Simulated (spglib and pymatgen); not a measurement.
Total pair distribution g(r) of the ideal crystal, all pairs weighted alike, broadened by a Gaussian of σ = 0.08 Å:

```tsv
r (Å)	g(r)
1.8	0.00
1.9	0.05
2.0	0.38
2.1	0.67
2.2	0.62
2.3	0.32
2.4	0.08
2.5	0.62
2.6	2.27
2.7	2.98
2.8	2.55
2.9	1.46
3.0	0.37
3.1	0.13
3.2	0.29
3.3	0.45
3.4	1.20
3.5	1.97
3.6	1.86
3.7	2.16
3.8	1.53
3.9	0.63
4.0	0.25
4.1	0.35
4.2	0.60
4.3	1.03
4.4	0.94
4.5	0.51
4.6	0.44
4.7	1.03
4.8	1.31
4.9	1.81
5.0	1.62
5.1	0.71
5.2	0.51
5.3	0.87
5.4	1.31
5.5	0.92
5.6	0.53
5.7	0.54
5.8	0.60
5.9	1.12
6.0	1.31
```

Problem. To which candidate does the pair distribution belong?
(A) Zr2CoS4, Cm (No. 8), a = 13.2424 Å, b = 3.6604 Å, c = 6.3261 Å, α = γ = 90.00°, β = 118.06°
(B) Ce2ZrSe5, Pnma (No. 62), a = 12.0356 Å, b = 8.4608 Å, c = 7.7204 Å, α = β = γ = 90.00°
(C) Zr2(SeS)3, Pm (No. 6), a = 5.4220 Å, b = 3.7312 Å, c = 9.6083 Å, α = γ = 90.00°, β = 96.21°
(D) Zr6FeSe2, Pnnm (No. 58), a = 12.9308 Å, b = 16.0422 Å, c = 3.5097 Å, α = β = γ = 90.00°

Solution. C, Zr2(SeS)3, Pm (No. 6), a = 5.4220 Å, b = 3.7312 Å, c = 9.6083 Å, α = γ = 90.00°, β = 96.21°

Other candidates: Zr6FeSe2, DFT-relaxed, Materials Project mp-1207433; Zr2CoS4, DFT-relaxed, Materials Project mp-1215573; Ce2ZrSe5, DFT-relaxed, Materials Project mp-1194651.

Structure: Materials Project mp-1215597, relaxed with DFT. (spglib and pymatgen; tolerance 0.01 Å.)
